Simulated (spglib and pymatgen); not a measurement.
Space group Pmmm (No. 47); a = 4.7380 Å, b = 4.8136 Å, c = 9.0969 Å, α = β = γ = 90.00°

```
atom  site  symmetry       x       y       z
----  ----  --------  ------  ------  ------
Sm      2q       mm2  0.0000  0.0000  0.2472
In      2t       mm2  0.5000  0.5000  0.2524
In      1g       mmm  0.0000  0.5000  0.5000
Sn      1e       mmm  0.0000  0.5000  0.0000
Sn      1d       mmm  0.5000  0.0000  0.5000
Sn      1b       mmm  0.5000  0.0000  0.0000
```

All Sn atoms are moved by 0.15 Å along [010], the rest is kept.

Problem. Give the symmetry of the changed crystal and its independent sites.

Solution. Orthorhombic, point group mm2 (order 4, from 8), Pearson symbol oP8. Sites in one of the equivalent settings:

Space group Pmm2 (No. 25); a = 4.738 Å, b = 9.097 Å, c = 4.814 Å, α = β = γ = 90.00°

| atom | site | symmetry | x | y | z |
|---|---|---|---|---|---|
| Sm | 2g | m.. | 0.0000 | 0.2472 | 0.0000 |
| In | 2h | m.. | 0.5000 | 0.2524 | 0.5000 |
| In | 1b | mm2 | 0.0000 | 0.5000 | 0.5000 |
| Sn | 1a | mm2 | 0.0000 | 0.0000 | 0.4688 |
| Sn | 1d | mm2 | 0.5000 | 0.5000 | 0.9688 |
| Sn | 1c | mm2 | 0.5000 | 0.0000 | 0.9688 |

The structure is the DFT-relaxed one (GGA, GGA+U or r2SCAN) of Materials Project entry mp-1219315. (spglib and pymatgen; tolerance 0.01 Å.)
